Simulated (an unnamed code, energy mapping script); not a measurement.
# Spin model of RbGdSe2 from collinear orders, part 2 of 2

Aim: the exchange couplings of RbGdSe2 from the energies of a few collinear orders, and the ordering temperature that they give.

PBE with U = 7 eV, J = 1 eV on Gd f, ortho-atomic projectors; plane waves, U on orthogonalised atomic orbitals unless named otherwise, collinear spin, no spin–orbit coupling.

So far. Step 4 (Run 2 (compensated +−; cell A, 8 atoms)): The run ends antiferromagnetic, 0.85 meV a magnetic atom below the parallel order of its cell. Step 5 (Parallel start in cell B (12 atoms)): The run ends ferromagnetic. For each magnetic atom its energy differs from the parallel run of the first cell by -0.66 meV, an error that one common reference would have brought in.

### Step 6. Order 4: uncompensated ++−, cell B of 12 atoms

This order reverses 4 of the 6 neighbours at 4.25 Å, 0 of the 6 neighbours at 7.36 Å and 2.67 of the 6 neighbours at 8.27 Å, counted for an average magnetic atom.

input.yaml

```yaml
crystal:
  lattice:
    - [-6.37095, -3.678269697, 0.0]
    - [-6.37095, 3.678269697, 0.0]
    - [-2.12365, -1.226089899, -7.896333333]
  atoms:
    - { symbol: Rb, position: [0.666666667, 0.666666667, 0.0] }
    - { symbol: Rb, position: [0.333333333, 0.333333333, 0.0] }
    - { symbol: Rb, position: [0.0, 0.0, 0.0] }
    - { symbol: Gd, position: [0.166666667, 0.666666667, 0.5], spin: 7.0 }
    - { symbol: Gd, position: [0.833333333, 0.333333333, 0.5], spin: 7.0 }
    - { symbol: Gd, position: [0.5, 0.0, 0.5], spin: -7.0 }
    - { symbol: Se, position: [0.899806667, 0.666666667, 0.30058] }
    - { symbol: Se, position: [0.566473333, 0.333333333, 0.30058] }
    - { symbol: Se, position: [0.23314, 0.0, 0.30058] }
    - { symbol: Se, position: [0.433526667, 0.666666667, 0.69942] }
    - { symbol: Se, position: [0.100193333, 0.333333333, 0.69942] }
    - { symbol: Se, position: [0.76686, 0.0, 0.69942] }
magnetization:
  spin_polarized: true
kpoints:
  mp_grid: { grid: [4, 4, 4] }
hamiltonian:
  xc: pbe
  hubbard:
    sites:
      - { species: Gd, l: f, u: 7.0, j: 1.0 }
      - { site: 3, l: f, u: 7.0, j: 1.0, starting_ns: [{ spin: up, occupation_matrix: gd2_major }, { spin: down, occupation_matrix: gd2_minor }] }
      - { site: 4, l: f, u: 7.0, j: 1.0, starting_ns: [{ spin: up, occupation_matrix: gd2_major }, { spin: down, occupation_matrix: gd2_minor }] }
      - { site: 5, l: f, u: 7.0, j: 1.0, starting_ns: [{ spin: up, occupation_matrix: gd2_minor }, { spin: down, occupation_matrix: gd2_major }] }
    projectors: ortho-atomic
    occupation_matrices:
      gd2_major:
        matrix:
          - [0.999, 0.0, 0.0, 0.0, 0.0, 0.0, 0.0]
          - [0.0, 0.999, 0.0, 0.0, 0.0, 0.0, 0.0]
          - [0.0, 0.0, 0.999, 0.0, 0.0, 0.0, 0.0]
          - [0.0, 0.0, 0.0, 0.999, 0.0, 0.0, 0.0]
          - [0.0, 0.0, 0.0, 0.0, 0.999, 0.0, 0.0]
          - [0.0, 0.0, 0.0, 0.0, 0.0, 0.999, 0.0]
          - [0.0, 0.0, 0.0, 0.0, 0.0, 0.0, 0.999]
      gd2_minor:
        matrix:
          - [0.005, 0.0, 0.0, 0.0, 0.0, 0.0, 0.005]
          - [0.0, 0.004, 0.0, 0.0, -0.002, 0.0, 0.0]
          - [0.0, 0.0, 0.004, -0.002, 0.0, 0.0, 0.0]
          - [0.0, 0.0, -0.002, 0.008, 0.0, 0.0, 0.0]
          - [0.0, -0.002, 0.0, 0.0, 0.008, 0.0, 0.0]
          - [0.0, 0.0, 0.0, 0.0, 0.0, 0.003, 0.0]
          - [0.005, 0.0, 0.0, 0.0, 0.0, 0.0, 0.007]
scf:
  occupations: { method: fermi_dirac, width: 0.05 }
output:
  eigenvalues: true
```

Command:

```
$ dft run input.yaml --threads 4 --pin off --max-ram 8192MiB --backend cpu --events-out ev --progress --plain --runs-dir out
```

Numbers of over 12 decimals in the logs are rounded to 6 here.

Log:

```text
[...]
Crystal: 12 atoms, lattice volume = 370.086 Å³
Basis set: ecut = 420 eV, 7253 PW (Γ)
Bands: 119, of which v1, the nominal top of the filled ones, is band 89 counted from 1 (88 counted from 0)
Symmetry: 4 space group operations
[...]
k-points: 24 of 64
[...]
Starting moments: Σ|m| = 21 μB on 3 of 12 sites
[...]
k-point 0 ↑: bands = [... 85 lower, 5.9808, 5.9851, 6.1151, 6.1505, 6.9889, 7.2837, 7.2837, 10.1079, ... 26 higher]
  k-point 1 ↑: bands = [... 85 lower, 5.9797, 6.0019, 6.1033, 6.1556, 6.5631, 7.2255, 7.2256, 10.1399, ... 26 higher]
  k-point 2 ↑: bands = [... 85 lower, 5.9567, 6.0163, 6.1105, 6.1184, 6.1575, 7.1674, 7.1674, 10.1603, ... 26 higher]
  k-point 23 ↓: bands = [... 85 lower, 9.6889, 9.7852, 9.7906, 10.8300, 10.8901, 10.9224, 11.0037, 11.0116, ... 26 higher]
Occupation matrices written to <dir>
[key lines of the parts left out:]
SCF converged after 14 iterations
Magnetization: 7.0000 μB (92.0000 up, 85.0000 down)
Free energy (F): -70633.398933 eV
Fermi energy:    8.187721 eV
```

It took 50 s on 4 threads of Arm Neoverse V1, shared host; peak memory 2.4 GiB; 3.3 min of CPU time.

The run ends ferrimagnetic, 0.88 meV a magnetic atom below the parallel order of its cell.

### Step 7. Order 5: parallel, cell C of 12 atoms

The parallel order again, as the reference for this cell.

This run holds the same structure in another cell (a 7.357 → 4.247 Å, b 7.357 → 8.268 Å, c 8.268 → 11.237 Å, α 81.5 → 78.8°, β 72.7 → 79.1°, γ 60.0 → 75.1°).

input.yaml

```yaml
crystal:
  lattice:
    - [-4.2473, 0.0, 0.0]
    - [-2.12365, 1.226089899, 7.896333333]
    - [-2.12365, 11.034809091, 0.0]
  atoms:
    - { symbol: Rb, position: [0.0, 0.0, 0.0] }
    - { symbol: Rb, position: [0.333333333, 0.0, 0.333333333] }
    - { symbol: Rb, position: [0.666666667, 0.0, 0.666666667] }
    - { symbol: Gd, position: [0.333333333, 0.5, 0.833333333], spin: 7.0 }
    - { symbol: Gd, position: [0.666666667, 0.5, 0.166666667], spin: 7.0 }
    - { symbol: Gd, position: [0.0, 0.5, 0.5], spin: 7.0 }
    - { symbol: Se, position: [0.689146667, 0.69942, 0.922286667] }
    - { symbol: Se, position: [0.02248, 0.69942, 0.25562] }
    - { symbol: Se, position: [0.355813333, 0.69942, 0.588953333] }
    - { symbol: Se, position: [0.97752, 0.30058, 0.74438] }
    - { symbol: Se, position: [0.310853333, 0.30058, 0.077713333] }
    - { symbol: Se, position: [0.644186667, 0.30058, 0.411046667] }
magnetization:
  spin_polarized: true
kpoints:
  mp_grid: { grid: [6, 6, 6] }
hamiltonian:
  xc: pbe
  hubbard:
    sites:
      - { species: Gd, l: f, u: 7.0, j: 1.0 }
      - { site: 3, l: f, u: 7.0, j: 1.0, starting_ns: [{ spin: up, occupation_matrix: gd2_major }, { spin: down, occupation_matrix: gd2_minor }] }
      - { site: 4, l: f, u: 7.0, j: 1.0, starting_ns: [{ spin: up, occupation_matrix: gd2_major }, { spin: down, occupation_matrix: gd2_minor }] }
      - { site: 5, l: f, u: 7.0, j: 1.0, starting_ns: [{ spin: up, occupation_matrix: gd2_major }, { spin: down, occupation_matrix: gd2_minor }] }
    projectors: ortho-atomic
    occupation_matrices:
      gd2_major:
        matrix:
          - [0.999, 0.0, 0.0, 0.0, 0.0, 0.0, 0.0]
          - [0.0, 0.999, 0.0, 0.0, 0.0, 0.0, 0.0]
          - [0.0, 0.0, 0.999, 0.0, 0.0, 0.0, 0.0]
          - [0.0, 0.0, 0.0, 0.999, 0.0, 0.0, 0.0]
          - [0.0, 0.0, 0.0, 0.0, 0.999, 0.0, 0.0]
          - [0.0, 0.0, 0.0, 0.0, 0.0, 0.999, 0.0]
          - [0.0, 0.0, 0.0, 0.0, 0.0, 0.0, 0.999]
      gd2_minor:
        matrix:
          - [0.005, 0.0, 0.0, 0.0, 0.0, 0.0, 0.005]
          - [0.0, 0.004, 0.0, 0.0, -0.002, 0.0, 0.0]
          - [0.0, 0.0, 0.004, -0.002, 0.0, 0.0, 0.0]
          - [0.0, 0.0, -0.002, 0.008, 0.0, 0.0, 0.0]
          - [0.0, -0.002, 0.0, 0.0, 0.008, 0.0, 0.0]
          - [0.0, 0.0, 0.0, 0.0, 0.0, 0.003, 0.0]
          - [0.005, 0.0, 0.0, 0.0, 0.0, 0.0, 0.007]
scf:
  occupations: { method: fermi_dirac, width: 0.05 }
output:
  eigenvalues: true
```

Log:

```text
[...]
Crystal: 12 atoms, lattice volume = 370.086 Å³
Basis set: ecut = 420 eV, 7211 PW (Γ)
Bands: 119, of which v1, the nominal top of the filled ones, is band 89 counted from 1 (88 counted from 0)
Symmetry: 12 space group operations
[...]
k-points: 68 of 216
[...]
Starting moments: Σ|m| = 21 μB on 3 of 12 sites
[...]
k-point 0 ↑: bands = [... 85 lower, 5.0977, 5.5576, 5.5578, 5.5848, 5.5848, 5.7826, 5.7826, 6.5841, ... 26 higher]
  k-point 1 ↑: bands = [... 85 lower, 5.1561, 5.5288, 5.5700, 5.5850, 5.6915, 5.7554, 5.7897, 6.4055, ... 26 higher]
  k-point 2 ↑: bands = [... 85 lower, 5.2471, 5.4517, 5.6047, 5.7093, 5.7859, 5.7922, 5.8310, 6.2223, ... 26 higher]
  k-point 67 ↓: bands = [... 85 lower, 11.0128, 11.0168, 11.0172, 11.0214, 11.0254, 11.0633, 11.0732, 11.0763, ... 26 higher]
Occupation matrices written to <dir>
[key lines of the parts left out:]
SCF converged after 12 iterations
Magnetization: 21.0000 μB (99.0000 up, 78.0000 down)
Free energy (F): -70633.394406 eV
Fermi energy:    8.149391 eV
```

It took 2.4 min on 4 threads; peak memory 4.6 GiB; 9.6 min of CPU time.

The run ends ferromagnetic. For each magnetic atom its energy differs from the parallel run of the first cell by -0.03 meV, an error that one common reference would have brought in.

### Step 8. Run 6 (uncompensated ++−; cell C, 12 atoms)

This order reverses 2.67 of the 6 neighbours at 4.25 Å, 4 of the 6 neighbours at 7.36 Å and 1.33 of the 6 neighbours at 8.27 Å, counted for an average magnetic atom.

input.yaml: that of step 7 with these lines changed.

```diff
@@ -11,3 +11,3 @@
     - { symbol: Gd, position: [0.666666667, 0.5, 0.166666667], spin: 7.0 }
-    - { symbol: Gd, position: [0.0, 0.5, 0.5], spin: 7.0 }
+    - { symbol: Gd, position: [0.0, 0.5, 0.5], spin: -7.0 }
     - { symbol: Se, position: [0.689146667, 0.69942, 0.922286667] }
@@ -29,3 +29,3 @@
       - { site: 4, l: f, u: 7.0, j: 1.0, starting_ns: [{ spin: up, occupation_matrix: gd2_major }, { spin: down, occupation_matrix: gd2_minor }] }
-      - { site: 5, l: f, u: 7.0, j: 1.0, starting_ns: [{ spin: up, occupation_matrix: gd2_major }, { spin: down, occupation_matrix: gd2_minor }] }
+      - { site: 5, l: f, u: 7.0, j: 1.0, starting_ns: [{ spin: up, occupation_matrix: gd2_minor }, { spin: down, occupation_matrix: gd2_major }] }
     projectors: ortho-atomic
```

Log:

```text
[...]
Crystal: 12 atoms, lattice volume = 370.086 Å³
Basis set: ecut = 420 eV, 7211 PW (Γ)
Bands: 119, of which v1, the nominal top of the filled ones, is band 89 counted from 1 (88 counted from 0)
Symmetry: 4 space group operations
[...]
k-points: 68 of 216
[...]
Starting moments: Σ|m| = 21 μB on 3 of 12 sites
[...]
k-point 0 ↑: bands = [... 85 lower, 6.5567, 6.5850, 6.5969, 6.6244, 6.9931, 7.2846, 7.2861, 9.4246, ... 26 higher]
  k-point 1 ↑: bands = [... 85 lower, 6.3967, 6.5163, 6.6763, 6.7873, 6.9983, 7.1180, 7.2424, 9.4133, ... 26 higher]
  k-point 2 ↑: bands = [... 85 lower, 6.2139, 6.4903, 6.7129, 6.8070, 6.9098, 7.0184, 7.1286, 9.3950, ... 26 higher]
  k-point 67 ↓: bands = [... 85 lower, 9.4215, 9.8245, 10.3148, 10.6202, 10.9665, 10.9939, 11.0066, 11.0168, ... 26 higher]
Occupation matrices written to <dir>
[key lines of the parts left out:]
SCF converged after 14 iterations
Magnetization: 7.0000 μB (92.0000 up, 85.0000 down)
Free energy (F): -70633.396336 eV
Fermi energy:    8.178297 eV
```

Run time: 2.8 min. Hardware: 4 threads; peak memory 4.7 GiB; 11 min of CPU time.

The run ends ferrimagnetic, 0.64 meV a magnetic atom below the parallel order of its cell.

### Step 9. Run 7 (parallel; cell D, 16 atoms)

A new cell needs its own zero of energy.

input.yaml

```yaml
crystal:
  lattice:
    - [4.2473, 0.0, 0.0]
    - [-2.12365, 1.226089899, 7.896333333]
    - [0.0, -14.713078788, 0.0]
  atoms:
    - { symbol: Rb, position: [0.5, 0.0, 0.75] }
    - { symbol: Rb, position: [0.0, 0.0, 0.5] }
    - { symbol: Rb, position: [0.5, 0.0, 0.25] }
    - { symbol: Rb, position: [0.0, 0.0, 0.0] }
    - { symbol: Gd, position: [0.25, 0.5, 0.875], spin: 7.0 }
    - { symbol: Gd, position: [0.75, 0.5, 0.625], spin: 7.0 }
    - { symbol: Gd, position: [0.25, 0.5, 0.375], spin: 7.0 }
    - { symbol: Gd, position: [0.75, 0.5, 0.125], spin: 7.0 }
    - { symbol: Se, position: [0.84971, 0.69942, 0.808285] }
    - { symbol: Se, position: [0.34971, 0.69942, 0.558285] }
    - { symbol: Se, position: [0.84971, 0.69942, 0.308285] }
    - { symbol: Se, position: [0.34971, 0.69942, 0.058285] }
    - { symbol: Se, position: [0.65029, 0.30058, 0.941715] }
    - { symbol: Se, position: [0.15029, 0.30058, 0.691715] }
    - { symbol: Se, position: [0.65029, 0.30058, 0.441715] }
    - { symbol: Se, position: [0.15029, 0.30058, 0.191715] }
magnetization:
  spin_polarized: true
kpoints:
  mp_grid: { grid: [6, 6, 2] }
hamiltonian:
  xc: pbe
  hubbard:
    sites:
      - { species: Gd, l: f, u: 7.0, j: 1.0 }
      - { site: 4, l: f, u: 7.0, j: 1.0, starting_ns: [{ spin: up, occupation_matrix: gd2_major }, { spin: down, occupation_matrix: gd2_minor }] }
      - { site: 5, l: f, u: 7.0, j: 1.0, starting_ns: [{ spin: up, occupation_matrix: gd2_major }, { spin: down, occupation_matrix: gd2_minor }] }
      - { site: 6, l: f, u: 7.0, j: 1.0, starting_ns: [{ spin: up, occupation_matrix: gd2_major }, { spin: down, occupation_matrix: gd2_minor }] }
      - { site: 7, l: f, u: 7.0, j: 1.0, starting_ns: [{ spin: up, occupation_matrix: gd2_major }, { spin: down, occupation_matrix: gd2_minor }] }
    projectors: ortho-atomic
    occupation_matrices:
      gd2_major:
        matrix:
          - [0.999, 0.0, 0.0, 0.0, 0.0, 0.0, 0.0]
          - [0.0, 0.999, 0.0, 0.0, 0.0, 0.0, 0.0]
          - [0.0, 0.0, 0.999, 0.0, 0.0, 0.0, 0.0]
          - [0.0, 0.0, 0.0, 0.999, 0.0, 0.0, 0.0]
          - [0.0, 0.0, 0.0, 0.0, 0.999, 0.0, 0.0]
          - [0.0, 0.0, 0.0, 0.0, 0.0, 0.999, 0.0]
          - [0.0, 0.0, 0.0, 0.0, 0.0, 0.0, 0.999]
      gd2_minor:
        matrix:
          - [0.005, 0.0, 0.0, 0.0, 0.0, 0.0, 0.005]
          - [0.0, 0.004, 0.0, 0.0, -0.002, 0.0, 0.0]
          - [0.0, 0.0, 0.004, -0.002, 0.0, 0.0, 0.0]
          - [0.0, 0.0, -0.002, 0.008, 0.0, 0.0, 0.0]
          - [0.0, -0.002, 0.0, 0.0, 0.008, 0.0, 0.0]
          - [0.0, 0.0, 0.0, 0.0, 0.0, 0.003, 0.0]
          - [0.005, 0.0, 0.0, 0.0, 0.0, 0.0, 0.007]
scf:
  occupations: { method: fermi_dirac, width: 0.05 }
output:
  eigenvalues: true
```

Log:

```text
[...]
Crystal: 16 atoms, lattice volume = 493.449 Å³
Basis set: ecut = 420 eV, 9629 PW (Γ)
Bands: 159, of which v1, the nominal top of the filled ones, is band 118 counted from 1 (117 counted from 0)
Symmetry: 16 space group operations
[...]
k-points: 26 of 72
[...]
Starting moments: Σ|m| = 28 μB on 4 of 16 sites
[...]
k-point 1 ↑: bands = [... 114 lower, 5.4274, 5.4274, 5.6162, 5.6162, 5.6627, 5.6627, 5.7894, 5.7894, ... 37 higher]
  k-point 2 ↑: bands = [... 114 lower, 5.2255, 5.5684, 5.5686, 5.6177, 5.7131, 5.7575, 5.7591, 5.7797, ... 37 higher]
  k-point 25 ↓: bands = [... 114 lower, 11.0154, 11.0156, 11.0160, 11.0162, 11.0183, 11.0223, 11.0642, 11.0703, ... 37 higher]
Occupation matrices written to <dir>
[key lines of the parts left out:]
SCF converged after 12 iterations
Magnetization: 28.0000 μB (132.0000 up, 104.0000 down)
Free energy (F): -94177.859085 eV
Fermi energy:    8.152206 eV
```

Elapsed: 1.9 min, on 4 threads; peak memory 4.2 GiB.

The run ends ferromagnetic. For each magnetic atom its energy differs from the parallel run of the first cell by 0.00 meV, an error that one common reference would have brought in.

### Step 10. Compensated ++−− start in cell D (16 atoms)

This order reverses 2 of the 6 neighbours at 4.25 Å, 4 of the 6 neighbours at 7.36 Å and 1 of the 6 neighbours at 8.27 Å, counted for an average magnetic atom.

input.yaml: that of step 9 with these lines changed.

```diff
@@ -12,4 +12,4 @@
     - { symbol: Gd, position: [0.75, 0.5, 0.625], spin: 7.0 }
-    - { symbol: Gd, position: [0.25, 0.5, 0.375], spin: 7.0 }
-    - { symbol: Gd, position: [0.75, 0.5, 0.125], spin: 7.0 }
+    - { symbol: Gd, position: [0.25, 0.5, 0.375], spin: -7.0 }
+    - { symbol: Gd, position: [0.75, 0.5, 0.125], spin: -7.0 }
     - { symbol: Se, position: [0.84971, 0.69942, 0.808285] }
@@ -33,4 +33,4 @@
       - { site: 5, l: f, u: 7.0, j: 1.0, starting_ns: [{ spin: up, occupation_matrix: gd2_major }, { spin: down, occupation_matrix: gd2_minor }] }
-      - { site: 6, l: f, u: 7.0, j: 1.0, starting_ns: [{ spin: up, occupation_matrix: gd2_major }, { spin: down, occupation_matrix: gd2_minor }] }
-      - { site: 7, l: f, u: 7.0, j: 1.0, starting_ns: [{ spin: up, occupation_matrix: gd2_major }, { spin: down, occupation_matrix: gd2_minor }] }
+      - { site: 6, l: f, u: 7.0, j: 1.0, starting_ns: [{ spin: up, occupation_matrix: gd2_minor }, { spin: down, occupation_matrix: gd2_major }] }
+      - { site: 7, l: f, u: 7.0, j: 1.0, starting_ns: [{ spin: up, occupation_matrix: gd2_minor }, { spin: down, occupation_matrix: gd2_major }] }
     projectors: ortho-atomic
```

Log:

```text
[...]
Crystal: 16 atoms, lattice volume = 493.449 Å³
Basis set: ecut = 420 eV, 9629 PW (Γ)
Bands: 159, of which v1, the nominal top of the filled ones, is band 118 counted from 1 (117 counted from 0)
Symmetry: 4 space group operations
[...]
k-points: 26 of 72
[...]
Starting moments: Σ|m| = 28 μB on 4 of 16 sites
[...]
k-point 0 ↑: bands = [... 114 lower, 6.8507, 6.9846, 7.2596, 7.2632, 9.4027, 9.7115, 10.0106, 10.1679, ... 37 higher]
  k-point 1 ↑: bands = [... 114 lower, 6.9379, 7.0203, 7.0285, 7.1199, 9.4058, 9.6764, 10.0684, 10.2916, ... 37 higher]
  k-point 2 ↑: bands = [... 114 lower, 6.7803, 6.9235, 7.2309, 7.2346, 9.3154, 9.6527, 9.9344, 10.1930, ... 37 higher]
  k-point 25 ↓: bands = [... 114 lower, 6.3109, 6.3689, 6.4165, 6.4701, 9.4610, 9.5952, 9.8378, 10.0051, ... 37 higher]
Occupation matrices written to <dir>
[key lines of the parts left out:]
SCF converged after 14 iterations
Magnetization: 0.0000 μB (118.0000 up, 118.0000 down)
Free energy (F): -94177.861289 eV
Fermi energy:    8.183489 eV
```

Wall time 65 s (4 threads); peak memory 3.9 GiB; 4.3 min of CPU time.

The run ends antiferromagnetic, 0.55 meV a magnetic atom below the parallel order of its cell.

### Step 11. The fit

Each energy difference is a sum of couplings weighted by the pairs that the order reverses. A few near shells are fitted to the differences by least squares. Energies are those extrapolated to zero occupation width, not the free energies F.

Energies from the parallel order of the same cell:

```csv
order,atoms,energy (meV a magnetic atom),moments (μB),moments kept as typed,"opposed neighbours at 4.25, 7.36, 8.27 Å"
parallel in cell A,8,0.00,7.01,yes,"0, 0, 0"
compensated +− in cell A,8,-0.85,7.02,yes,"4, 4, 2"
parallel in cell B,12,0.00,7.01,yes,"0, 0, 0"
uncompensated ++− in cell B,12,-0.88,7.01,yes,"4, 0, 2.67"
parallel in cell C,12,0.00,7.01,yes,"0, 0, 0"
uncompensated ++− in cell C,12,-0.64,7.01,yes,"2.67, 4, 1.33"
parallel in cell D,16,0.00,7.01,yes,"0, 0, 0"
compensated ++−− in cell D,16,-0.55,7.01,yes,"2, 4, 1"
```

The Heisenberg fit (each pair counts twice, positive J is ferromagnetic):

```csv
pair,distance (Å),neighbours,J (meV)
Gd–Gd,4.25,6,0.0238
Gd–Gd,7.36,6,-0.0302
Gd–Gd,8.27,6,-0.200
```

These orders cannot tell some unfitted shells from fitted ones: the value at 4.25 Å holds J(4.25) − 11 J(8.49) + 4 J(9.30), the value at 7.36 Å holds J(7.36) + 2 J(8.49) and the value at 8.27 Å holds J(8.27) + 18 J(8.49) − 5 J(9.30); other unfitted shells add to the values wholly or in part. No temperature is drawn.

The script's first fit left out a shell that the energies need; these couplings were computed anew from the same energies.

Limits of this fit: the pairs at 8.49 and 9.30 Å are left out of the fit, though near enough to matter.

### Step 12. Comparison

The first set of orders, under PBE+U (6 eV), took 42 min of CPU time summed over its finished orders (seed run apart), these 42 min.

```csv
quantity,this set,first set
"J at 4.25 Å, meV",0.0238,0.0237
"J at 7.36 Å, meV",-0.0302,-0.0302
"J at 8.27 Å, meV",-0.200,-0.200
```

The leading coupling stays at -0.200 meV, as the two sets treat the shell nearly alike.

### Step 13. What came out

```yaml
lowest_order_tried: uncompensated ++− in cell B
largest_fitted_value_a_combination_of_shells_gd_gd_at_8p27_a: -0.200 meV
```

Of the orders tried, RbGdSe2 prefers the order “uncompensated ++− in cell B” under PBE+U+J (7 eV, J 1 eV), with 4 of 6 neighbours at 4.25 Å, 0 of 6 neighbours at 7.36 Å and 2.67 of 6 neighbours at 8.27 Å opposed. The margin is only 0.88 meV a magnetic atom, within reach of the numerical errors of such runs. The next opposed order lies only 0.02 meV higher, so the two are not resolved. The coupling at 8.27 Å is 1.0 times that of the first set, at 1.0 times the CPU time. The largest fitted value is -0.20 meV, at 8.27 Å. It is a combination of shells that these orders cannot split, so neither its size nor its sign can be laid on that pair alone. The orders also reverse pairs at 8.49 and 9.30 Å, which are not fitted, so the fitted values hold their part too. The 4 differences hold only 3 independent equations for a pair model, so the fit of 3 couplings has none to spare and its small miss tests the pair form alone. Moments change by under 0.1 % against the parallel run of the same cell, so their size stays put. The pairs at 8.49 and 9.30 Å are nearer than the strongest fitted shell or at most 15 % farther, and these orders do not fix their coupling, so no ordering temperature is given. With a near shell that the orders cannot separate, no temperature is given.

[Logs and program files are shortened in this print: banners, set-up blocks, solver, clock and traceback lines can be left out without a mark of their own.]

[Logs are printed without paths, hosts, clocks, repeated set-up lines and the standing remarks that a program may print on its own settings, such as how far it seeks lower states.]

[Hosts, paths, dates, database ids (printed as entryN), source tags and the programs' standing remarks are cut or masked in the printed files.]

[Where a cell is said to come from a database of computed structures, the database is the Materials Project.]
